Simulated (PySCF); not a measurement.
H₈Al₂N₂O₄, singlet, at a GFN2-xTB geometry (such geometries of metal compounds can be far from the true shape). Base run: DF-PBE0/6-31G (PySCF).

PySCF was given this input:
```python
from pyscf import gto, scf, dft

mol = gto.Mole()
mol.atom = '''
    Al    1.361965   -0.004885   -0.041981
    Al   -1.366938   -0.008504    0.017313
    N    -0.002837    1.391196    0.061003
    H    -0.021116    2.040144   -0.717481
    H     0.015370    1.947412    0.908232
    O     2.161045   -0.063053    1.396695
    H     2.595439   -0.089847    2.231840
    O     2.072465    0.056784   -1.526254
    H     2.436706    0.093103   -2.393959
    N    -0.001595   -1.405879   -0.059103
    H    -0.018061   -1.984866   -0.891048
    H     0.015632   -2.033699    0.736605
    O    -2.100701   -0.074332    1.490045
    H    -2.503077   -0.111189    2.340700
    O    -2.144066    0.056507   -1.433086
    H    -2.540780    0.105353   -2.285814
'''
mol.basis = '6-31g'
mol.charge = 0
mol.spin = 0
mol.verbose = 4
mol.build()

mf = dft.RKS(mol)
mf.xc = 'pbe0'
mf = mf.density_fit(auxbasis='def2-universal-jkfit')
mf.kernel()
```

The base run was repeated with changes; each row names its change, and settings that it needs were set with it.

```json
[
 {"change": "base", "ΔE vs base (µEh)": "0.0", "SCF cycles": "9"},
 {"change": "init_guess = atom", "ΔE vs base (µEh)": "0.0", "SCF cycles": "9"},
 {"change": "conv_tol = 1e-7", "ΔE vs base (µEh)": "0.0", "SCF cycles": "7"},
 {"change": "level_shift = 1.0 (with mf.max_cycle = 100)", "ΔE vs base (µEh)": "0.0", "SCF cycles": "25"},
 {"change": "diis_space = 20", "ΔE vs base (µEh)": "0.0", "SCF cycles": "9"},
 {"change": "diis = off; damp = 0.3 (with mf.diis_start_cycle = 200; with mf.max_cycle = 150)", "ΔE vs base (µEh)": "0.0", "SCF cycles": "38"},
 {"change": "solver = newton; init_guess = 1e", "ΔE vs base (µEh)": "0.0", "SCF cycles": "-"},
 {"change": "level_shift = 0.5 (with mf.max_cycle = 100)", "ΔE vs base (µEh)": "0.0", "SCF cycles": "15"},
 {"change": "conv_tol_grad = 1e-3", "ΔE vs base (µEh)": "0.0", "SCF cycles": "8"},
 {"change": "diis_space = 12", "ΔE vs base (µEh)": "0.0", "SCF cycles": "9"},
 {"change": "level_shift = 0.1 (with mf.max_cycle = 100)", "ΔE vs base (µEh)": "0.0", "SCF cycles": "9"},
 {"change": "diis = off; damp = 0.6 (with mf.diis_start_cycle = 200; with mf.max_cycle = 150)", "ΔE vs base (µEh)": "0.0", "SCF cycles": "19"},
 {"change": "DIIS = ADIIS", "ΔE vs base (µEh)": "0.0", "SCF cycles": "14"}
]
```
